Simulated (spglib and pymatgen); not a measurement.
An unreduced description of a crystal follows.

```cif
data_O3Ti3
_chemical_formula_sum 'O3 Ti3'
_space_group_name_H-M_alt 'P 1'
_space_group_IT_number 1
_cell_length_a 5.75733
_cell_length_b 5.75733
_cell_length_c 4.98909
_cell_angle_alpha 150.062
_cell_angle_beta 64.324
_cell_angle_gamma 97.261
loop_
_space_group_symop_operation_xyz
  'x, y, z'
loop_
_atom_site_label
_atom_site_type_symbol
_atom_site_fract_x
_atom_site_fract_y
_atom_site_fract_z
_atom_site_occupancy
O1 O 0.67499 0.76573 0.92139 1
O2 O 0.06943 0.37129 0.92139 1
O3 O 0.46387 0.97685 0.73807 1
Ti1 Ti 0.06943 0.37129 0.52695 1
Ti2 Ti 0.73609 0.20462 0.02695 1
Ti3 Ti 0.40276 0.53795 0.02695 1
```

### Question
What is the symmetry of this crystal? Give space group, standard cell and sites.

### Answer
Hexagonal, point group -6m2, Pearson symbol hP6; the primitive cell holds 6 atoms. Sites, in one of the equivalent choices of origin:

Space group P-62m (No. 189); a = b = 4.989 Å, c = 2.873 Å, α = β = 90.00°, γ = 120.00°

```json
[
 {"atom": "Ti", "site": "2d", "symmetry": "-6..", "x": "0.3333", "y": "0.6667", "z": "0.5000"},
 {"atom": "Ti", "site": "1a", "symmetry": "-62m", "x": "0.0000", "y": "0.0000", "z": "0.0000"},
 {"atom": "O", "site": "3f", "symmetry": "m2m", "x": "0.0000", "y": "0.3944", "z": "0.0000"}
]
```

Structure: Materials Project mp-1071163, relaxed with DFT. (spglib and pymatgen; tolerance 0.01 Å.)
